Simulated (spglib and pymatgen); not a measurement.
Space group Cmce (No. 64); a = 21.377 Å, b = 7.271 Å, c = 14.246 Å, α = β = γ = 90.00°

```
atom  site  symmetry       x       y       z
----  ----  --------  ------  ------  ------
Ba     16g         1  0.1746  0.3052  0.1292
Ba      8f       m..  0.0000  0.1843  0.3523
Al      8d       2..  0.0851  0.0000  0.0000
Sb     16g         1  0.3413  0.3004  0.1193
Sb      8f       m..  0.0000  0.2021  0.1011
```

Problem. List the strongest reflections for neutron radiation (λ = 1.5401 Å).

Solution. Simulated powder pattern, neutron, λ = 1.5401 Å (kinematic, ideal powder, no thermal factors, coherent scattering alone; the 30 strongest lines at most, above 1 %, up to 2θ = 90°):

```json
[
 {"2θ (°)": "24.46", "d (Å)": "3.636", "I/Imax (%)": "44", "hkl": "(020)"},
 {"2θ (°)": "24.96", "d (Å)": "3.563", "I/Imax (%)": "70", "hkl": "(600)"},
 {"2θ (°)": "24.97", "d (Å)": "3.561", "I/Imax (%)": "65", "hkl": "(004)"},
 {"2θ (°)": "26.61", "d (Å)": "3.346", "I/Imax (%)": "29", "hkl": "(221)"},
 {"2θ (°)": "30.36", "d (Å)": "2.941", "I/Imax (%)": "22", "hkl": "(421)"},
 {"2θ (°)": "30.60", "d (Å)": "2.918", "I/Imax (%)": "16", "hkl": "(314)"},
 {"2θ (°)": "32.08", "d (Å)": "2.787", "I/Imax (%)": "18", "hkl": "(223)"},
 {"2θ (°)": "35.23", "d (Å)": "2.545", "I/Imax (%)": "73", "hkl": "(620)"},
 {"2θ (°)": "35.24", "d (Å)": "2.544", "I/Imax (%)": "69", "hkl": "(024)"},
 {"2θ (°)": "35.30", "d (Å)": "2.540", "I/Imax (%)": "16", "hkl": "(423)"},
 {"2θ (°)": "35.60", "d (Å)": "2.519", "I/Imax (%)": "100", "hkl": "(604)"},
 {"2θ (°)": "43.67", "d (Å)": "2.070", "I/Imax (%)": "48", "hkl": "(624)"},
 {"2θ (°)": "51.22", "d (Å)": "1.781", "I/Imax (%)": "30", "hkl": "(12 0 0)+(517)"},
 {"2θ (°)": "51.25", "d (Å)": "1.781", "I/Imax (%)": "20", "hkl": "(008)"},
 {"2θ (°)": "51.33", "d (Å)": "1.778", "I/Imax (%)": "20", "hkl": "(241)"},
 {"2θ (°)": "53.26", "d (Å)": "1.718", "I/Imax (%)": "14", "hkl": "(10 2 3)+(825)"},
 {"2θ (°)": "53.58", "d (Å)": "1.709", "I/Imax (%)": "19", "hkl": "(441)"},
 {"2θ (°)": "54.54", "d (Å)": "1.681", "I/Imax (%)": "18", "hkl": "(318)"},
 {"2θ (°)": "54.68", "d (Å)": "1.677", "I/Imax (%)": "17", "hkl": "(243)"},
 {"2θ (°)": "56.84", "d (Å)": "1.618", "I/Imax (%)": "17", "hkl": "(443)"},
 {"2θ (°)": "57.55", "d (Å)": "1.600", "I/Imax (%)": "14", "hkl": "(12 2 0)"},
 {"2θ (°)": "57.81", "d (Å)": "1.593", "I/Imax (%)": "22", "hkl": "(12 0 4)"},
 {"2θ (°)": "57.82", "d (Å)": "1.593", "I/Imax (%)": "17", "hkl": "(608)"},
 {"2θ (°)": "62.02", "d (Å)": "1.495", "I/Imax (%)": "14", "hkl": "(841)"},
 {"2θ (°)": "63.70", "d (Å)": "1.459", "I/Imax (%)": "41", "hkl": "(12 2 4)"},
 {"2θ (°)": "63.71", "d (Å)": "1.459", "I/Imax (%)": "35", "hkl": "(628)"},
 {"2θ (°)": "70.79", "d (Å)": "1.329", "I/Imax (%)": "21", "hkl": "(10 4 3)+(845)"},
 {"2θ (°)": "75.39", "d (Å)": "1.259", "I/Imax (%)": "17", "hkl": "(12 0 8)"},
 {"2θ (°)": "83.53", "d (Å)": "1.156", "I/Imax (%)": "15", "hkl": "(3 1 12)"},
 {"2θ (°)": "86.24", "d (Å)": "1.127", "I/Imax (%)": "19", "hkl": "(18 0 4)+(13 1 9)"}
]
```

The structure is the DFT-relaxed one (GGA, GGA+U or r2SCAN) of Materials Project entry mp-18439. By spglib and pymatgen, symprec 0.01 Å.
